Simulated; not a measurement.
Consider SbAs (honeycomb monolayer).

The cell holds 2 atoms: 1 As and 1 Sb. Its edges and angles: a = 3.831 Å, b = 3.831 Å, c = 26.200 Å, α = 90.0°, β = 90.0°, γ = 120.0°. Vacuum lies along c.

```xyz
2
Lattice="3.8314 0.0000 0.0000 -1.9157 3.3181 0.0000 0.0000 0.0000 26.2000" Properties=species:S:1:pos:R:3
As    0.0000    2.2120   13.8574
Sb    1.9157    1.1060   12.3426
```

The structure was relaxed with PBE-D3(BJ). The runs that relaxed it are not among those shown. Spin-orbit coupling is left out unless a run names it.

Gaps computed with an electronic-structure code without a self-energy: PBE 1.43 eV, PBE+SOC 1.23 eV and HSE06 1.98 eV.

Q: Estimate the G0W0@PBE gap with 6×6×1 mesh, 491 empty bands, screening to 75 eV, PAW set soft_1 files.

About 2.22 eV: on its mesh the run moves the gap from 1.43 eV by +0.79 eV. Among the scalar-relativistic levels given, HSE06 is nearest (−0.24 eV). Spin-orbit coupling is not in that value; its −0.20 eV at the PBE level would bring it to about 2.02 eV. Bands and cutoff are finite, so the gap is not at the basis limit. The miss can reach some tenths of an eV and take either sign; the mesh is an error of its own. The mesh in the plane is coarse for a sheet; gap and any exciton binding can still move on denser ones. The many-body steps are scalar-relativistic: spin-orbit coupling is not in them.

Wall times in the study that this comes from, which may hold more runs than are used here (SbAs, 2 atoms, k-mesh 6×6×1, cutoff 420 eV), all on 4 threads of Arm Neoverse V1, shared host:

| run | level | empty bands | screening cutoff | frequencies | wall time |
| --- | --- | --- | --- | --- | --- |
| SCF and bands | PBE | – | – | – | 3.5 s |
| G0W0 | PBE | 491 | 75 eV | contour deformation | 4.7 min |
| SCF and bands | HSE06 | – | – | – | 67 s |
| SCF and bands | PBE, spin-orbit | – | – | – | 12 s |

[Paths, hosts, dates, memory and timing lines, banners, echoed tables and standing remarks are left out of the program output.]

[Logs are printed without paths, hosts, clocks, repeated set-up lines and the standing remarks that a program may print on its own settings, such as how far it seeks lower states.]

[Runs of the session that timed out or met a known fault of the program may be left out.]

[Cells called generated may have been cut or substituted from an entry of the Crystallography Open Database or the Materials Project.]

[Hosts, paths, dates, database ids (printed as entryN), source tags and the programs' standing remarks are cut or masked in the printed files.]
